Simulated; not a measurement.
## Conductance against length: 1,4-phenylene with direct metal-carbon ends, between Au (111) faces with adatoms, and longer members

Wanted: G and thermopower along the series, and a fit against length.

Method: DFT PBE, plane waves, PAW; relaxation of a junction, electrodes held but for their tips, in the first sound run; inputs show where later runs differ.

## 1. Starting point

The cell holds 84 atoms: 74 Au, 6 C and 4 H. Cell: a = 8.825 Å, b = 8.825 Å, c = 28.161 Å, α = 90.0°, β = 90.0°, γ = 60.0°. Electrodes: Au (111) 3x3 face with an adatom; the apex atoms were set 6.881 Å apart; the free molecule is c1ccccc1. Regions: lower lead, 37 atoms (37 Au); bridge, 10 atoms (6 C and 4 H); upper lead, 37 atoms (37 Au). The structure is stacked along c, and the current runs across the ab planes.

## 2. Relaxing the junction, 84 atoms, units 1

The bridge and the electrodes' tips relax, while 72 atoms stay at the lead's spacing, so that the ends still repeat as a lead.

The input, input.yaml:

```yaml
crystal:
  lattice:
    - [8.8246926292, 0.0, 0.0]
    - [4.4123463146, 7.6424079975, 0.0]
    - [0.0, 0.0, 28.1609966707]
  atoms:
    - { symbol: Au, position: [0.722222222, 0.722222222, 0.0] }
    - { symbol: Au, position: [0.722222222, 0.055555556, 0.0] }
    - { symbol: Au, position: [0.722222222, 0.388888889, 0.0] }
    - { symbol: Au, position: [0.055555556, 0.722222222, 0.0] }
    - { symbol: Au, position: [0.055555556, 0.055555556, 0.0] }
    - { symbol: Au, position: [0.055555556, 0.388888889, 0.0] }
    - { symbol: Au, position: [0.388888889, 0.722222222, 0.0] }
    - { symbol: Au, position: [0.388888889, 0.055555556, 0.0] }
    - { symbol: Au, position: [0.388888889, 0.388888889, 0.0] }
    - { symbol: Au, position: [0.833333333, 0.833333333, 0.085287362] }
    - { symbol: Au, position: [0.833333333, 0.166666667, 0.085287362] }
    - { symbol: Au, position: [0.833333333, 0.5, 0.085287362] }
    - { symbol: Au, position: [0.166666667, 0.833333333, 0.085287362] }
    - { symbol: Au, position: [0.166666667, 0.166666667, 0.085287362] }
    - { symbol: Au, position: [0.166666667, 0.5, 0.085287362] }
    - { symbol: Au, position: [0.5, 0.833333333, 0.085287362] }
    - { symbol: Au, position: [0.5, 0.166666667, 0.085287362] }
    - { symbol: Au, position: [0.5, 0.5, 0.085287362] }
    - { symbol: Au, position: [0.944444444, 0.944444444, 0.170574724] }
    - { symbol: Au, position: [0.944444444, 0.277777778, 0.170574724] }
    - { symbol: Au, position: [0.944444444, 0.611111111, 0.170574724] }
    - { symbol: Au, position: [0.277777778, 0.944444444, 0.170574724] }
    - { symbol: Au, position: [0.277777778, 0.277777778, 0.170574724] }
    - { symbol: Au, position: [0.277777778, 0.611111111, 0.170574724] }
    - { symbol: Au, position: [0.611111111, 0.944444444, 0.170574724] }
    - { symbol: Au, position: [0.611111111, 0.277777778, 0.170574724] }
    - { symbol: Au, position: [0.611111111, 0.611111111, 0.170574724] }
    - { symbol: Au, position: [0.055555556, 0.055555556, 0.255862086] }
    - { symbol: Au, position: [0.055555556, 0.388888889, 0.255862086] }
    - { symbol: Au, position: [0.055555556, 0.722222222, 0.255862086] }
    - { symbol: Au, position: [0.388888889, 0.055555556, 0.255862086] }
    - { symbol: Au, position: [0.388888889, 0.388888889, 0.255862086] }
    - { symbol: Au, position: [0.388888889, 0.722222222, 0.255862086] }
    - { symbol: Au, position: [0.722222222, 0.055555556, 0.255862086] }
    - { symbol: Au, position: [0.722222222, 0.388888889, 0.255862086] }
    - { symbol: Au, position: [0.722222222, 0.722222222, 0.255862086] }
    - { symbol: Au, position: [0.5, 0.5, 0.335179333] }
    - { symbol: C, position: [0.499999779, 0.500000321, 0.40782591] }
    - { symbol: C, position: [0.363116258, 0.500000402, 0.432591111] }
    - { symbol: C, position: [0.363116237, 0.500000601, 0.482121529] }
    - { symbol: C, position: [0.499999769, 0.500000518, 0.506886728] }
    - { symbol: C, position: [0.636883158, 0.500000637, 0.482121502] }
    - { symbol: C, position: [0.63688316, 0.500000506, 0.432591103] }
    - { symbol: H, position: [0.25646838, 0.500000098, 0.413296161] }
    - { symbol: H, position: [0.25646823, 0.500000534, 0.501416463] }
    - { symbol: H, position: [0.743531401, 0.500000375, 0.501416388] }
    - { symbol: H, position: [0.743531352, 0.50000018, 0.413296175] }
    - { symbol: Au, position: [0.5, 0.5, 0.579533305] }
    - { symbol: Au, position: [0.277777778, 0.277777778, 0.658850552] }
    - { symbol: Au, position: [0.277777778, 0.611111111, 0.658850552] }
    - { symbol: Au, position: [0.277777778, 0.944444444, 0.658850552] }
    - { symbol: Au, position: [0.611111111, 0.277777778, 0.658850552] }
    - { symbol: Au, position: [0.611111111, 0.611111111, 0.658850552] }
    - { symbol: Au, position: [0.611111111, 0.944444444, 0.658850552] }
    - { symbol: Au, position: [0.944444444, 0.277777778, 0.658850552] }
    - { symbol: Au, position: [0.944444444, 0.611111111, 0.658850552] }
    - { symbol: Au, position: [0.944444444, 0.944444444, 0.658850552] }
    - { symbol: Au, position: [0.388888889, 0.388888889, 0.744137914] }
    - { symbol: Au, position: [0.388888889, 0.722222222, 0.744137914] }
    - { symbol: Au, position: [0.388888889, 0.055555556, 0.744137914] }
    - { symbol: Au, position: [0.722222222, 0.388888889, 0.744137914] }
    - { symbol: Au, position: [0.722222222, 0.722222222, 0.744137914] }
    - { symbol: Au, position: [0.722222222, 0.055555556, 0.744137914] }
    - { symbol: Au, position: [0.055555556, 0.388888889, 0.744137914] }
    - { symbol: Au, position: [0.055555556, 0.722222222, 0.744137914] }
    - { symbol: Au, position: [0.055555556, 0.055555556, 0.744137914] }
    - { symbol: Au, position: [0.5, 0.5, 0.829425276] }
    - { symbol: Au, position: [0.5, 0.833333333, 0.829425276] }
    - { symbol: Au, position: [0.5, 0.166666667, 0.829425276] }
    - { symbol: Au, position: [0.833333333, 0.5, 0.829425276] }
    - { symbol: Au, position: [0.833333333, 0.833333333, 0.829425276] }
    - { symbol: Au, position: [0.833333333, 0.166666667, 0.829425276] }
    - { symbol: Au, position: [0.166666667, 0.5, 0.829425276] }
    - { symbol: Au, position: [0.166666667, 0.833333333, 0.829425276] }
    - { symbol: Au, position: [0.166666667, 0.166666667, 0.829425276] }
    - { symbol: Au, position: [0.611111111, 0.611111111, 0.914712638] }
    - { symbol: Au, position: [0.611111111, 0.944444444, 0.914712638] }
    - { symbol: Au, position: [0.611111111, 0.277777778, 0.914712638] }
    - { symbol: Au, position: [0.944444444, 0.611111111, 0.914712638] }
    - { symbol: Au, position: [0.944444444, 0.944444444, 0.914712638] }
    - { symbol: Au, position: [0.944444444, 0.277777778, 0.914712638] }
    - { symbol: Au, position: [0.277777778, 0.611111111, 0.914712638] }
    - { symbol: Au, position: [0.277777778, 0.944444444, 0.914712638] }
    - { symbol: Au, position: [0.277777778, 0.277777778, 0.914712638] }
kpoints:
  mp_grid: { grid: [2, 2, 1] }
scf:
  occupations: { method: fermi_dirac, width: 0.1 }
hamiltonian:
  xc: pbe
relax:
  constraints:
    - { sites: [0, 1, 2, 3, 4, 5, 6, 7, 8, 9, 10, 11, 12, 13, 14, 15, 16, 17, 18, 19, 20, 21, 22, 23, 24, 25, 26, 27, 28, 29, 30, 31, 32, 33, 34, 35, 48, 49, 50, 51, 52, 53, 54, 55, 56, 57, 58, 59, 60, 61, 62, 63, 64, 65, 66, 67, 68, 69, 70, 71, 72, 73, 74, 75, 76, 77, 78, 79, 80, 81, 82, 83] }
  f_tol: 0.05
  max_steps: 35
```

Started as:

```bash
$ dft run input.yaml --threads 16 --pin off --max-ram 61440MiB --backend cuda --events-out ev --progress --plain --runs-dir out --max-vram 78GiB
```

Numbers of over 12 decimals in the logs are rounded to 6 here.

Log:

```text
Warning: the atoms were moved onto the symmetric positions of the space group found under crystal.symmetry.tolerance 1.0e-5 (fractional; no operation is sought that the atoms, as they stand in a round, miss by more than twice it, and no atom is moved by as much as it), and the run uses the moved positions. Before a round's move an operation carried an atom to 8.04e-6 Å from where it should land, the largest such dist [...]
[...]
SCF 1 converged in 7 iterations: F = -974609.191782 eV  dr2 = 5.67e-6
[...]
relax step   1: F+E_penalty+E_count = -974609.19178164 eV  Δ(F+E_penalty+E_count) = +0.000e0 eV  max|allowed force component| = 4.153e-1 eV/Å  Δτ_max = 0.0000 Å  (7 SCF iters, dr2 threshold 6.25e-5 eV, accepted)
[...]
SCF 2 converged in 5 iterations: F = -974609.203844 eV  dr2 = 6.50e-7
relax step   2: F+E_penalty+E_count = -974609.20384386 eV  Δ(F+E_penalty+E_count) = -1.206e-2 eV  max|allowed force component| = 1.662e-1 eV/Å  Δτ_max = 0.0143 Å  (5 SCF iters, dr2 threshold 1.08e-5 eV, accepted)
[...]
SCF 3 converged in 6 iterations: F = -974609.207156 eV  dr2 = 2.01e-8
relax step   3: F+E_penalty+E_count = -974609.20715562 eV  Δ(F+E_penalty+E_count) = -3.312e-3 eV  max|allowed force component| = 1.913e-2 eV/Å  Δτ_max = 0.0128 Å  (6 SCF iters, accepted)
SCF converged after 6 iterations
[...]
- { symbol: Au, position: [0.611111, 0.277777778, 0.170575] }
    - { symbol: Au, position: [0.611111111, 0.611111111, 0.170575] }
    - { symbol: Au, position: [0.055556, 0.055556, 0.255862] }
    - { symbol: Au, position: [0.055556, 0.388889, 0.255862] }
    - { symbol: Au, position: [0.055556, 0.722222, 0.255862] }
    - { symbol: Au, position: [0.388889, 0.055556, 0.255862] }
    - { symbol: Au, position: [0.388889, 0.388889, 0.255862] }
    - { symbol: Au, position: [0.388889, 0.722222, 0.255862] }
    - { symbol: Au, position: [0.722222, 0.055556, 0.255862] }
    - { symbol: Au, position: [0.722222, 0.388889, 0.255862] }
    - { symbol: Au, position: [0.722222, 0.722222, 0.255862] }
    - { symbol: Au, position: [0.498762, 0.502475, 0.335099] }
    - { symbol: C, position: [0.499832, 0.500336, 0.407292] }
    - { symbol: C, position: [0.362995, 0.500195, 0.432448] }
    - { symbol: C, position: [0.363190, 0.499805, 0.482264] }
    - { symbol: C, position: [0.500168, 0.499664, 0.507420] }
    - { symbol: C, position: [0.637005, 0.499805, 0.482264] }
    - { symbol: C, position: [0.636810, 0.500195, 0.432448] }
    - { symbol: H, position: [0.254372, 0.500404, 0.413891] }
    - { symbol: H, position: [0.254776, 0.499596, 0.500822] }
    - { symbol: H, position: [0.745628, 0.499596, 0.500822] }
    - { symbol: H, position: [0.745224, 0.500404, 0.413891] }
    - { symbol: Au, position: [0.501238, 0.497525, 0.579614] }
    - { symbol: Au, position: [0.277778, 0.277777778, 0.658851] }
    - { symbol: Au, position: [0.277778, 0.611111111, 0.658851] }
    - { symbol: Au, position: [0.277778, 0.944444, 0.658851] }
    - { symbol: Au, position: [0.611111, 0.277777778, 0.658851] }
    - { symbol: Au, position: [0.611111111, 0.611111111, 0.658851] }
    - { symbol: Au, position: [0.611111, 0.944444, 0.658851] }
    - { symbol: Au, position: [0.944444, 0.277777778, 0.658851] }
    - { symbol: Au, position: [0.944444, 0.611111111, 0.658851] }
    - { symbol: Au, position: [0.944444, 0.944444, 0.658851] }
    - { symbol: Au, position: [0.388889, 0.388889, 0.744138] }
    - { symbol: Au, position: [0.388889, 0.722222, 0.744138] }
    - { symbol: Au, position: [0.388889, 0.055556, 0.744138] }
    - { symbol: Au, position: [0.722222, 0.388889, 0.744138] }
    - { symbol: Au, position: [0.722222, 0.722222, 0.744138] }
    - { symbol: Au, position: [0.722222, 0.055556, 0.744138] }
    - { symbol: Au, position: [0.055556, 0.388889, 0.744138] }
    - { symbol: Au, position: [0.055556, 0.722222, 0.744138] }
    - { symbol: Au, position: [0.055556, 0.055556, 0.744138] }
    - { symbol: Au, position: [0.500000, 0.500000, 0.829425] }
    - { symbol: Au, position: [0.500000, 0.833333, 0.829425] }
    - { symbol: Au, position: [0.5, 0.166667, 0.829425] }
    - { symbol: Au, position: [0.833333, 0.500000, 0.829425] }
    - { symbol: Au, position: [0.8333333335, 0.833333, 0.829425] }
    - { symbol: Au, position: [0.833333, 0.166667, 0.829425] }
    - { symbol: Au, position: [0.166667, 0.500000, 0.829425] }
    - { symbol: Au, position: [0.166667, 0.833333, 0.829425] }
    - { symbol: Au, position: [0.166667, 0.166667, 0.829425] }
    - { symbol: Au, position: [0.611111111, 0.611111111, 0.914713] }
    - { symbol: Au, position: [0.611111, 0.944444, 0.914713] }
    - { symbol: Au, position: [0.611111, 0.277777778, 0.914713] }
    - { symbol: Au, position: [0.944444, 0.611111111, 0.914713] }
    - { symbol: Au, position: [0.944444, 0.944444, 0.914713] }
    - { symbol: Au, position: [0.944444, 0.277777778, 0.914713] }
    - { symbol: Au, position: [0.277778, 0.611111111, 0.914713] }
    - { symbol: Au, position: [0.277778, 0.944444, 0.914713] }
    - { symbol: Au, position: [0.277778, 0.277777778, 0.914713] }
```

Wall time 5.3 s (1 × NVIDIA GB200 with 16 threads of Arm Neoverse V2, shared host); peak memory 1.8 GiB; 12 s of CPU time.

The steps of the relaxation:

| step | energy less that of the first step (eV) | largest force component (eV/Å) |
| --- | --- | --- |
| 1 | 0.0000 | 0.4153 |
| 2 | -0.0121 | 0.1662 |
| 3 | -0.0154 | 0.0191 |

The atoms that moved most (Å):

| atom | dx | dy | dz | length |
| --- | --- | --- | --- | --- |
| H45 | -0.017 | -0.003 | -0.017 | 0.024 |
| H47 | 0.017 | 0.003 | 0.017 | 0.024 |
| H44 | -0.017 | 0.003 | 0.017 | 0.024 |
| H46 | 0.017 | -0.003 | -0.017 | 0.024 |
| Au37 | 0.000 | 0.019 | -0.002 | 0.019 |
| Au48 | 0.000 | -0.019 | 0.002 | 0.019 |
| C41 | 0.000 | -0.003 | 0.015 | 0.015 |
| C38 | 0.000 | 0.003 | -0.015 | 0.015 |

Numbers from this step:

```
energy at zero smearing : -974608.5693 eV
```

The largest force component on a free atom ends at 0.019 eV/Å, under the limit of 0.05. The apex atoms end 6.89 Å apart, and their nearest bridge atoms lie at 2.03 Å (Au–C) and 2.03 Å (Au–C).

[end of part 1 of 3]

[Logs are printed without paths, hosts, clocks, repeated set-up lines and the standing remarks that a program may print on its own settings, such as how far it seeks lower states.]

[Hosts, paths, dates, database ids (printed as entryN), source tags and the programs' standing remarks are cut or masked in the printed files.]
